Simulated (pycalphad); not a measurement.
CALPHAD calculation (pycalphad, COST 507 light-alloy database (1999)), 1 atm. These are 1990s assessments: newer ones move some temperatures and phases. Phase fractions are per mole of atoms.

Task: Give the equilibrium state of Al-0.45Li-5.08Mg (at.%) at 900 K.

Result: liquid, fraction 0.562, with 0.45 Li, 7.3 Mg at.%; fcc, fraction 0.438, with 0.45 Li, 2.3 Mg at.%.

Task: Give the equilibrium state of Al-0.45Li-5.08Mg (at.%) at 500 K.

Result: fcc, fraction 0.987, with 0.46 Li, 4.6 Mg at.%; ALMG_BETA, fraction 0.013, with no Li, 38.9 Mg at.%.

Database names, with the compositions (at.%) that they take in these runs: ALMG_BETA: Al 61 Mg 39. An entry "none" or "no" means that the model of the phase leaves that element out.
